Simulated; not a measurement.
Consider Cl vacancy in CsMgCl3 (P6_3/mmc), charge state +1. These are PBE, PAW (plane waves to 420 eV) values and carry that method's errors.

80-site cell at the relaxed PBE lattice, the Γ point alone, smearing 0.01 eV, spin-restricted, no finite-size correction. Energies are static. Spin-orbit coupling is left out. The charge state is imposed; whether it is stable for some Fermi level was not computed. Forms of the defect that were not tried may lie lower.

Image 6 of the converged band (one Cl atom jumps into the vacancy from a nearby Cl site), 0.46 eV above the start, with the true forces in eV/Å:

```xyz
79
Lattice="14.921 0.000 0.000 -7.460 12.922 0.000 0.000 0.000 12.548" Properties=species:S:1:pos:R:3:forces:R:3 pbc="T T T"
Cs    -0.056     4.196     4.709    0.0321    0.0133   -0.0011
Cs    -0.014     4.285    10.982    0.0097    0.0081   -0.0003
Cs    -3.941    10.699     4.703   -0.0046   -0.0353    0.0007
Cs    -3.810    10.797    10.982    0.0008   -0.0071   -0.0003
Cs     7.575     4.445     4.690    0.0044    0.0301    0.0047
Cs     7.456     4.366    10.976   -0.0094    0.0127    0.0004
Cs     3.802    10.736     4.702    0.0187   -0.0586    0.0016
Cs     3.751    10.773    10.977    0.0019   -0.0138    0.0013
Cs     3.660     2.199     1.546   -0.0192    0.0154   -0.0171
Cs     3.665     2.203     7.856   -0.0193    0.0142    0.0204
Cs    -0.055     8.556     1.427    0.0216   -0.0209    0.0046
Cs    -0.053     8.558     7.988    0.0214   -0.0207   -0.0053
Cs    11.242     2.230     1.467    0.0037    0.0032   -0.0016
Cs    11.241     2.234     7.953    0.0054    0.0023   -0.0010
Cs     7.485     8.638     1.483   -0.0191   -0.0115    0.0018
Cs     7.486     8.640     7.931   -0.0185   -0.0107   -0.0034
Mg    -0.047    -0.001     0.002    0.0120    0.0040    0.0033
Mg    -0.080    -0.027     6.277   -0.0083   -0.0111    0.0147
Mg    -3.734     6.489     0.004   -0.0005    0.0014   -0.0064
Mg    -3.694     6.497     6.276   -0.0043   -0.0080    0.0010
Mg     7.425     0.036    -0.035   -0.0203    0.0023   -0.0007
Mg     7.634    -0.067     6.435    0.0151   -0.0222    0.0005
Mg     3.723     6.477    -0.014   -0.0037   -0.0109    0.0034
Mg     3.801     6.421     6.343    0.0153   -0.1343   -0.0792
Mg    -0.083    -0.032     3.139   -0.0031   -0.0016   -0.0236
Mg    -0.044     0.001     9.412    0.0089    0.0016   -0.0003
Mg    -3.696     6.494     3.140   -0.0003   -0.0061   -0.0020
Mg    -3.734     6.494     9.410    0.0013   -0.0051    0.0077
Mg     7.628    -0.071     2.978    0.0100   -0.0181    0.0066
Mg     7.427     0.036     9.450   -0.0150    0.0069   -0.0051
Mg     3.798     6.417     3.068    0.0235   -0.1404    0.0832
Mg     3.724     6.478     9.426   -0.0054   -0.0130   -0.0065
Cl     3.715     4.502    10.979    0.0134    0.0065    0.0014
Cl    -0.319    11.202     4.709    0.0007   -0.0021   -0.0031
Cl    -0.060    10.977    10.981   -0.0026   -0.0026   -0.0012
Cl    11.230     4.518     4.709   -0.0016   -0.0022   -0.0010
Cl    11.183     4.515    10.980    0.0012   -0.0077    0.0017
Cl     7.346    10.895     4.708    0.0181    0.0204    0.0023
Cl     7.415    10.947    10.980    0.0054    0.0103   -0.0010
Cl    -0.058     1.960     1.580    0.0088    0.0081    0.0077
Cl    -0.056     1.965     7.833    0.0086    0.0058   -0.0044
Cl    -3.717     8.469     1.567    0.0011   -0.0018    0.0017
Cl    -3.713     8.475     7.849   -0.0004   -0.0034   -0.0041
Cl     7.463     1.962     1.602   -0.0049   -0.0065    0.0159
Cl     7.479     1.965     7.813   -0.0117   -0.0090   -0.0151
Cl     3.704     8.447     1.587    0.0007   -0.0545    0.0382
Cl     3.706     8.449     7.827    0.0000   -0.0551   -0.0426
Cl    -2.005     5.502     1.556    0.0001   -0.0029    0.0004
Cl    -2.003     5.505     7.859   -0.0029   -0.0004   -0.0001
Cl    -5.811    11.918     1.575    0.0171    0.0023    0.0036
Cl    -5.806    11.923     7.838    0.0122    0.0017   -0.0025
Cl     5.473     5.502     1.514    0.0294   -0.0224   -0.0193
Cl     5.474     5.504     7.895    0.0329   -0.0257    0.0206
Cl     1.767    11.886     1.500    0.0148   -0.0168   -0.0127
Cl     1.769    11.882     7.913    0.0082   -0.0095    0.0096
Cl     4.230     3.773     4.700   -0.2642    0.5920    0.0002
Cl     5.722     1.028    10.980   -0.0044    0.0087    0.0023
Cl     2.088     7.079     4.706   -0.0038    0.0105   -0.0002
Cl     1.993     7.454    10.981   -0.0005    0.0075   -0.0015
Cl    13.101     0.943     4.706    0.0284   -0.0059    0.0035
Cl    13.163     0.996    10.981    0.0094   -0.0044   -0.0011
Cl     9.511     7.485     4.706   -0.0059   -0.0089    0.0021
Cl     9.477     7.479    10.983   -0.0026    0.0007   -0.0009
Cl     1.620     0.920     4.706    0.0340    0.0035   -0.0008
Cl     1.664     0.988    10.982   -0.0090   -0.0062   -0.0006
Cl    -1.985     7.488     4.707   -0.0021    0.0036   -0.0009
Cl    -2.023     7.478    10.983    0.0041    0.0030   -0.0009
Cl     8.892     1.107     4.704   -0.0094   -0.0080    0.0006
Cl     9.143     1.013    10.982   -0.0021    0.0029    0.0015
Cl     5.439     7.276     4.705    0.0181    0.0436   -0.0022
Cl     5.418     7.484    10.980   -0.0012    0.0171    0.0028
Cl     2.060     5.439     1.582    0.0046   -0.0327   -0.0286
Cl     2.062     5.440     7.828    0.0031   -0.0307    0.0292
Cl    -1.710    12.006     1.616    0.0016    0.0137   -0.0031
Cl    -1.707    12.017     7.796   -0.0019    0.0087    0.0022
Cl     9.495     5.503     1.578    0.0075   -0.0008    0.0044
Cl     9.495     5.510     7.837    0.0079   -0.0018   -0.0045
Cl     5.688    11.926     1.555   -0.0084   -0.0089    0.0013
Cl     5.692    11.929     7.860   -0.0064   -0.0060   -0.0025
```
